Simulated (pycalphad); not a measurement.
Source of the numbers: pycalphad with the COST 507 light-alloy database (1999); pressure 1 atm. The data set is of 1999 and partly superseded. Diffusion is slow at the low end, where real alloys seldom reach equilibrium.

Molar enthalpy of Zn-0.4Al (at.%) in equilibrium (SER reference):

```tsv
T (K)	H (kJ/mol)	phases
850	23.11	liquid
820	22.17	liquid
790	21.22	liquid
760	20.28	liquid
730	19.34	liquid
710	18.71	liquid
700	18.40	liquid
680	10.52	hcp (Zn)
670	10.22	hcp (Zn)
640	9.35	hcp (Zn)
610	8.48	hcp (Zn)
580	7.63	hcp (Zn)
550	6.79	hcp (Zn)
520	5.96	hcp (Zn)
490	5.14	hcp (Zn)
460	4.32	hcp (Zn)
430	3.51	hcp (Zn) + fcc
400	2.68	hcp (Zn) + fcc
370	1.87	hcp (Zn) + fcc
340	1.08	hcp (Zn) + fcc
310	0.31	hcp (Zn) + fcc
```

Cooling from 700 K to 680 K, across the freezing range, releases 7.9 kJ/mol, or 121 J/g. The slope is 31 J/(mol K) in the liquid and 29 J/(mol K) just below the solidus, where it includes any heat of precipitation. Liquidus 691 K, solidus 688 K. Changes were sought between steps of 10 K, so a narrower field can be missed.
